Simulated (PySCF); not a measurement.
Gas-phase reaction: 3 InI + 3 ICl ⇌ 2 InI3 + InCl3

Energies from PySCF, thermal terms from the rigid-rotor harmonic-oscillator model, ideal gas at 1 bar. † marks an energy on the PBE0/def2-TZVP geometry and frequencies; other levels use their own. MP2 freezes the core. All species are closed-shell singlets. I, In: scalar-relativistic def2 core potential, no spin-orbit coupling. MP2 isn't extrapolated to the basis-set limit; its ΔH°(298 K) is -892.6 kJ in def2-SVP and -788.1 kJ in def2-TZVPP. The harmonic model lacks anharmonicity and excited electronic states, which grow with temperature; levels with a mode under 35 cm⁻¹ are left out. Soft modes under 120 cm⁻¹ make the harmonic entropy rough for InI3, InCl3.

ΔH° and ΔS° at 298 K: MP2/def2-TZVPP† -788 kJ, -405 J/K; PBE0/def2-QZVP† -700 kJ, -405 J/K; PBE0/def2-TZVP -708 kJ, -405 J/K; r2SCAN/def2-TZVP† -747 kJ, -405 J/K; ωB97X-V/def2-TZVP† -763 kJ, -405 J/K.

With the heat capacities included, give log10 K (1 bar) at 500, 600, 1400, 1800, 2000 K from MP2/def2-TZVPP†, PBE0/def2-QZVP†, PBE0/def2-TZVP, r2SCAN/def2-TZVP†, ωB97X-V/def2-TZVP†.


| T (K) | MP2/def2-TZVPP† | PBE0/def2-QZVP† | PBE0/def2-TZVP | r2SCAN/def2-TZVP† | ωB97X-V/def2-TZVP† |
|---|---|---|---|---|---|
| 500 | 61.3 | 52.1 | 52.9 | 57.0 | 58.7 |
| 600 | 47.7 | 40.0 | 40.7 | 44.1 | 45.5 |
| 1400 | 9.2 | 5.9 | 6.2 | 7.6 | 8.3 |
| 1800 | 2.9 | 0.4 | 0.6 | 1.7 | 2.2 |
| 2000 | 0.7 | -1.6 | -1.4 | -0.3 | 0.1 |
